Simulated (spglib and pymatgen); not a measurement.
## Dy3GaCoSe7 structure problem

```cif
data_Co2Dy6Ga2Se14
_chemical_formula_sum 'Dy6 Ga2 Co2 Se14'
_space_group_name_H-M_alt 'P63'
_space_group_IT_number 173
_space_group_name_Hall 'P 6c'
_cell_length_a 9.98142
_cell_length_b 9.98142
_cell_length_c 6.44916
_cell_angle_alpha 90.000
_cell_angle_beta 90.000
_cell_angle_gamma 120.000
loop_
_atom_site_label
_atom_site_type_symbol
_atom_site_symmetry_multiplicity
_atom_site_Wyckoff_symbol
_atom_site_fract_x
_atom_site_fract_y
_atom_site_fract_z
_atom_site_occupancy
Dy1 Dy 6 c 0.15830 0.37276 0.17736 1
Ga1 Ga 2 b 0.66667 0.33333 0.10171 1
Co1 Co 2 a 0.00000 0.00000 0.00878 1
Se1 Se 6 c 0.08121 0.56216 0.44534 1
Se2 Se 2 b 0.66667 0.33333 0.47353 1
Se3 Se 6 c 0.22823 0.12864 0.26491 1
```

### Question
Treat the ions as point charges Dy +3, Ga +3, Co +2, Se -2: what are the Madelung potentials and the lattice sum per formula unit?

### Answer
Ewald energy -293.02 eV per Dy3GaCoSe7 (-28273 kJ/mol). Potentials: Dy (6c) -24.09 V, Ga (2b) -27.59 V, Co (2a) -17.42 V, Se (6c at 0.081, 0.562, 0.445) 16.83 V, Se (2b) 17.58 V, Se (6c at 0.228, 0.129, 0.265) 19.25 V (zero of potential: the cell average). This is the point-charge term alone, without repulsion, polarisation or covalency.

Coordinates from mp-1191417 of the Materials Project (computed, not measured). Worked out with spglib and pymatgen to 0.01 Å.
